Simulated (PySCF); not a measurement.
Gas-phase reaction: 4 (CH₃)₂NH + C₄H₈ (cis-2-butene) = 4 (CH₃)₃N

Method: PySCF energies (xtb for GFN2) plus ideal-gas RRHO corrections (1 bar). S°(298 K) at PBE0/def2-TZVP differs from the NASA 1993 table for C₄H₈ (cis-2-butene) (-6 J/mol/K); whether the harmonic model or the table's entry is off was not settled. † marks an energy on the PBE0/def2-TZVP geometry and frequencies; other levels use their own. MP2 freezes the core. 6-31G* has spherical d functions here. All species are closed-shell singlets. B3LYP is the form with VWN-RPA correlation. MP2 isn't extrapolated to the basis-set limit; its ΔH°(298 K) is -59.6 kJ in def2-SVP and -44.3 kJ in def2-TZVPP. The harmonic model lacks anharmonicity and excited electronic states, which grow with temperature; levels with a mode under 35 cm⁻¹ are left out. Internal rotation in (CH₃)₂NH, C₄H₈ (cis-2-butene), (CH₃)₃N is treated as a harmonic vibration of one conformer, which makes the entropy rough.

```tsv
level	ΔE electronic, kJ	ΔH°(298 K), kJ	ΔS°(298 K), J/K	ΔG°(1800 K), kJ
B3LYP/6-31G*	-57	-53	-229	346
GFN2-xTB	-189	-186	-229	211
HF/def2-TZVP†	3	4	-230	406
M06-2X/def2-TZVP†	-47	-46	-230	356
MP2/def2-SVP†	-61	-60	-230	342
MP2/def2-TZVPP†	-46	-44	-230	357
PBE0/def2-QZVP†	-22	-21	-230	380
PBE0/def2-TZVP	-29	-27	-230	374
LDA/def2-TZVP†	-89	-87	-230	314
ωB97M-V/def2-TZVP†	-38	-36	-230	365
ωB97X-V/def2-TZVP†	-48	-46	-230	355
```
ΔH° is lowest at GFN2-xTB and highest at HF/def2-TZVP†. No reference value is set beside these.
